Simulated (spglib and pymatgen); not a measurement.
Data:

```cif
data_Co2Re6
_chemical_formula_sum 'Co2 Re6'
_space_group_name_H-M_alt 'P 1'
_space_group_IT_number 1
_cell_length_a 5.38915
_cell_length_b 5.38915
_cell_length_c 4.33992
_cell_angle_alpha 90.000
_cell_angle_beta 90.000
_cell_angle_gamma 120.000
loop_
_space_group_symop_operation_xyz
  'x, y, z'
loop_
_atom_site_label
_atom_site_type_symbol
_atom_site_fract_x
_atom_site_fract_y
_atom_site_fract_z
_atom_site_occupancy
Co1 Co 0.33333 0.66667 0.75000 1
Co2 Co 0.66667 0.33333 0.25000 1
Re1 Re 0.16683 0.33366 0.25000 1
Re2 Re 0.83317 0.66634 0.75000 1
Re3 Re 0.83317 0.16683 0.75000 1
Re4 Re 0.16683 0.83317 0.25000 1
Re5 Re 0.66634 0.83317 0.25000 1
Re6 Re 0.33366 0.16683 0.75000 1
```

**Question.** Reduce this cell to its standard setting and name the space group.

**Answer.** Hexagonal, point group 6/mmm, Pearson symbol hP8; the primitive cell holds 8 atoms. Sites, in one of the equivalent choices of origin:

Space group P6₃/mmc (No. 194); a = b = 5.389 Å, c = 4.340 Å, α = β = 90.00°, γ = 120.00°

```tsv
atom	site	symmetry	x	y	z
Co	2d	-6m2	0.6667	0.3333	0.2500
Re	6h	mm2	0.1668	0.3337	0.2500
```

Coordinates from mp-865960 of the Materials Project (computed, not measured). (spglib and pymatgen; tolerance 0.01 Å.)
